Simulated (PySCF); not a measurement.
Gas-phase reaction: 2 C2H2 (acetylene) + C2H4 → 2 C3H4 (propyne)

Energies from PySCF, thermal terms from the rigid-rotor harmonic-oscillator model, ideal gas at 1 bar. 'Table' is the NASA 1993 thermochemical table (part measured, part estimated). † marks an energy on the PBE0/def2-TZVP geometry and frequencies; other levels use their own. CCSD(T) freezes the core. 6-31G* has spherical d functions here. All species are closed-shell singlets. B3LYP is the form with VWN-RPA correlation. CCSD(T) isn't extrapolated to the basis-set limit; its ΔH°(298 K) is -146.4 kJ in def2-SVP and -137.0 kJ in def2-TZVPP. The harmonic model lacks anharmonicity and excited electronic states, which grow with temperature; levels with a mode under 35 cm⁻¹ are left out.

ΔH° and ΔS° at 298 K: table -140 kJ, -124 J/K; B3LYP/6-31G* -165 kJ, -127 J/K; B3LYP/def2-TZVP† -139 kJ, -126 J/K; BLYP/def2-TZVP† -125 kJ, -126 J/K; CCSD(T)/def2-SVP† -146 kJ, -126 J/K.

### Question
With the heat capacities included, give log10 K at 600, 800, 1000, 2000, 2500 K for each.

### Answer
```csv
T (K),table,B3LYP/6-31G*,B3LYP/def2-TZVP†,BLYP/def2-TZVP†,CCSD(T)/def2-SVP†
600,5.6,7.7,5.4,4.2,6.1
800,2.5,4.0,2.3,1.4,2.8
1000,0.6,1.8,0.5,-0.2,0.9
2000,-3.1,-2.5,-3.1,-3.5,-2.9
2500,-3.8,-3.4,-3.8,-4.1,-3.6
```
Ten kJ in ΔG° is worth 0.87 decades in K at 600 K and 0.21 at 2500 K. Holding ΔH° and ΔS° at their 298 K values would give -3.6 (table), -3.2 (B3LYP/6-31G*), -3.7 (B3LYP/def2-TZVP†) at 2500 K.
